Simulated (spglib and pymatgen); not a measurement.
A powder of Cs₂CaF₄ is tetragonal.

Simulated powder pattern, Fe Kα, λ = 1.93735 Å (kinematic, ideal powder, no thermal factors, no anomalous dispersion; the 18 strongest lines at most, above 1 %, up to 2θ = 90°):

```
2θ (°)  I/Imax (%)
------  ----------
26.01           23
30.29           14
33.85          100
35.46           65
38.70          9.1
46.14           18
47.31           37
51.02           37
58.14          5.8
59.50           19
60.49          8.4
60.70          9.5
62.64           36
71.22           19
75.04           12
83.20          8.9
84.92          8.4
85.83           11
```

Problem. Assign Miller indices and find the cell.

Solution. Centring I, a = b = 4.499 Å, c = 14.833 Å, α = β = γ = 90.00°. Lines: 26.01° (101), 30.29° (004), 33.85° (103), 35.46° (110), 38.70° (112), 46.14° (006), 47.31° (114), 51.02° (200), 58.14° (211), 59.50° (116), 60.49° (204), 60.70° (107), 62.64° (213), 71.22° (206), 75.04° (220), 83.20° (217), 84.92° (303), 85.83° (310). The structure behind the pattern has space group I4/mmm (No. 139); the lines alone need not fix it.

Structure: Materials Project mp-15157, relaxed with DFT. By spglib and pymatgen, symprec 0.01 Å.
